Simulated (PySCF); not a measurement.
Gas-phase reaction: 3 InF + 3 H2 → 2 InH3 + InF3

Method: PySCF energies plus ideal-gas RRHO corrections (1 bar). † marks an energy on the PBE0/def2-TZVP geometry and frequencies. MP2 freezes the core. All species are closed-shell singlets. In: scalar-relativistic def2 core potential, no spin-orbit coupling. InH3: computed as isolated molecules; such fragments, hydroxides, amides, oligomers or adducts are transient or little studied in the gas. MP2 isn't extrapolated to the basis-set limit; its ΔH°(298 K) is 229.4 kJ in def2-SVP and 326.8 kJ in def2-TZVPP. The harmonic model lacks anharmonicity and excited electronic states, which grow with temperature; levels with a mode under 35 cm⁻¹ are left out.

```
level               ΔE electronic, kJ  ΔH°(298 K), kJ  ΔS°(298 K), J/K  ΔG°(1200 K), kJ
------------------  -----------------  --------------  ---------------  ---------------
MP2/def2-TZVPP†                   330             327             -332              730
PBE/def2-TZVP†                    340             337             -332              739
PBE0/def2-SVP†                    274             271             -332              673
ωB97M-V/def2-TZVP†                275             272             -332              674
ωB97X-V/def2-TZVP†                252             249             -332              651
```
ΔH° is lowest at ωB97X-V/def2-TZVP† and highest at PBE/def2-TZVP†. No reference value is set beside these.
